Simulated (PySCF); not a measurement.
Gas-phase reaction: InF + HF ⇌ InH + F2

Method: PySCF energies plus ideal-gas RRHO corrections (1 bar). † marks an energy on the PBE0/def2-TZVP geometry and frequencies. CCSD(T) freezes the core. All species are closed-shell singlets. B3LYP is the form with VWN-RPA correlation. In: scalar-relativistic def2 core potential, no spin-orbit coupling. InH: computed as isolated molecules; such fragments, hydroxides, amides, oligomers or adducts are transient or little studied in the gas. CCSD(T) isn't extrapolated to the basis-set limit.

```json
[
 {"level": "B3LYP/def2-TZVP†", "ΔH°(298 K), kJ": "___"},
 {"level": "CCSD(T)/def2-SVP†", "ΔH°(298 K), kJ": "646"},
 {"level": "CCSD(T)/def2-TZVPP†", "ΔH°(298 K), kJ": "___"},
 {"level": "PBE0/def2-QZVP†", "ΔH°(298 K), kJ": "685"},
 {"level": "LDA/def2-TZVP†", "ΔH°(298 K), kJ": "670"}
]
```

Q: Complete the blanks.

A: 
- B3LYP/def2-TZVP†, ΔH°(298 K), kJ: 672
- CCSD(T)/def2-TZVPP†, ΔH°(298 K), kJ: 679
